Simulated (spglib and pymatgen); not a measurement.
Space group I4/mmm (No. 139); a = b = 3.9819 Å, c = 13.7689 Å, α = β = γ = 90.00°

```
atom  site  symmetry       x       y       z
----  ----  --------  ------  ------  ------
Nd      4e       4mm  0.0000  0.0000  0.3367
Sb      2a     4/mmm  0.0000  0.0000  0.0000
O       4d      -4m2  0.0000  0.5000  0.2500
```

The cell is strained by -2 % along [111]; perpendicular directions and fractional coordinates are kept.

Question: Give the symmetry of the changed crystal and its independent sites.

Answer: Monoclinic, point group 2/m (order 4, from 16), Pearson symbol mS10. Geometry alone; nothing is said of energy. Sites in one of the equivalent settings:

Space group C2/m (No. 12); a = 5.6153 Å, b = 5.6313 Å, c = 7.2892 Å, α = γ = 90.00°, β = 111.84°

```
atom  site  symmetry       x       y       z
----  ----  --------  ------  ------  ------
Nd      4i         m  0.1633  0.5000  0.3266
Sb      2a       2/m  0.0000  0.0000  0.0000
O       4h         2  0.5000  0.2500  0.5000
```

Structure: Materials Project mp-1220313, relaxed with DFT. By spglib and pymatgen, symprec 0.01 Å.
